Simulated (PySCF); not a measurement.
Gas-phase reaction: 3 SiCl₄ + 4 Si₂H₆ = 4 H₃SiSiCl₃ + 3 SiH₄

Energies from PySCF, thermal terms from the rigid-rotor harmonic-oscillator model, ideal gas at 1 bar. † marks an energy on the PBE0/def2-TZVP geometry and frequencies; other levels use their own. CCSD(T) freezes the core. 6-31G* has spherical d functions here. All species are closed-shell singlets. B3LYP is the form with VWN-RPA correlation. H₃SiSiCl₃: computed as isolated molecules; such fragments, hydroxides, amides, oligomers or adducts are transient or little studied in the gas. CCSD(T) isn't extrapolated to the basis-set limit.

| level | ΔH°(298 K), kJ |
|---|---|
| B3LYP/6-31G* | -38 |
| BLYP/def2-TZVP† | -30 |
| CCSD(T)/def2-SVP† | [?] |
| PBE0/def2-QZVP† | -14 |
| PBE0/def2-SVP† | [?] |
| ωB97M-V/def2-TZVP† | [?] |
| ωB97X-V/def2-TZVP† | -21 |

### Question
Fill in the missing entries.

### Answer

- CCSD(T)/def2-SVP†, ΔH°(298 K), kJ: -7
- PBE0/def2-SVP†, ΔH°(298 K), kJ: -10
- ωB97M-V/def2-TZVP†, ΔH°(298 K), kJ: -22
